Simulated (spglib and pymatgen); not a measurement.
## Yb$_{8}$Ge$_{3}$Sb$_{5}$ structure problem

Input:

```xyz
32
Lattice="-8.0887 8.0887 3.4089 8.0887 -8.0887 3.4089 8.0887 8.0887 -3.4089" Properties=species:S:1:pos:R:3 pbc="T T T"
Yb     2.3942     5.6944     1.7044
Yb     5.6944     2.3942     1.7044
Yb    10.4829     2.3942     1.7044
Yb    -2.3942     5.6944     1.7044
Yb    -2.3942    10.4829     1.7044
Yb    10.4829    -2.3942     1.7044
Yb     5.6944    -2.3942     1.7044
Yb     2.3942    10.4829     1.7044
Yb     2.0804     2.0804     3.4089
Yb     6.0083     6.0083     0.0000
Yb    -2.0804     2.0804     3.4089
Yb     2.0804    -2.0804     3.4089
Yb     0.0000    13.1716     0.0000
Yb     0.0000     3.0058     0.0000
Yb     3.0058     0.0000     0.0000
Yb    13.1716     0.0000     0.0000
Ge     0.0000     9.9960     0.0000
Ge     0.0000     6.1814     0.0000
Ge     6.1814     0.0000     0.0000
Ge     9.9960     0.0000     0.0000
Ge     8.0887     0.0000     1.7044
Ge     0.0000     8.0887     1.7044
Sb     0.0000     4.3792     3.4089
Sb     8.0887     3.7095     0.0000
Sb     3.7095     8.0887     0.0000
Sb     4.3792     0.0000     3.4089
Sb     4.9454    -4.9454     3.4089
Sb     3.1433    13.0341     0.0000
Sb     4.9454     4.9454     3.4089
Sb     3.1433     3.1433     0.0000
Sb     0.0000     0.0000     1.6335
Sb     0.0000     0.0000     5.1842
```

What is the symmetry of this crystal? Give space group, standard cell and sites.

Tetragonal, point group 4/mmm, Pearson symbol tI64; the primitive cell holds 32 atoms. Sites, in one of the equivalent choices of origin:

Space group I4/mmm (No. 139); a = b = 16.1774 Å, c = 6.8177 Å, α = β = γ = 90.00°

```tsv
atom	site	symmetry	x	y	z
Yb	16k	..2	0.1480	0.3520	0.2500
Yb	8h	m.2m	0.3714	0.3714	0.0000
Yb	8i	m2m.	0.0000	0.1858	0.0000
Ge	8i	m2m.	0.0000	0.3821	0.0000
Ge	4d	-4m2	0.0000	0.5000	0.2500
Sb	8j	m2m.	0.2293	0.5000	0.0000
Sb	8h	m.2m	0.1943	0.1943	0.0000
Sb	4e	4mm	0.0000	0.0000	0.2396
```

Coordinates from mp-569159 of the Materials Project (computed, not measured). (spglib and pymatgen; tolerance 0.01 Å.)
